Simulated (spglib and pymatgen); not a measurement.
Space group P4/mbm (No. 127); a = 5.9212 Å, b = 5.9212 Å, c = 3.2266 Å, α = 90.00°, β = 90.00°, γ = 90.00°

```csv
atom,site,symmetry,x,y,z
Ta,4h,m.2m,0.1809,0.3191,0.5000
Cr,2a,4/m..,0.0000,0.0000,0.0000
B,4g,m.2m,0.3892,0.1108,0.0000
```

Problem. How many optical modes are there at Γ, of which symmetry, and which show in IR and Raman spectra?

Solution. Point group 4/mmm, 10 atoms in the primitive cell, 30 modes. Γ = 2A1g + 2A2g + 2B1g + 2B2g + 2Eg + A1u + 3A2u + 2B1u + 6Eu. Acoustic: A2u + Eu. IR active: 2A2u + 5Eu. Raman active: 2A1g + 2B1g + 2B2g + 2Eg. Silent: 2A2g + A1u + 2B1u. (Labels as in phonopy's character tables, standard setting.)

Structure: Materials Project mp-1080757, relaxed with DFT. Worked out with spglib and pymatgen to 0.01 Å.
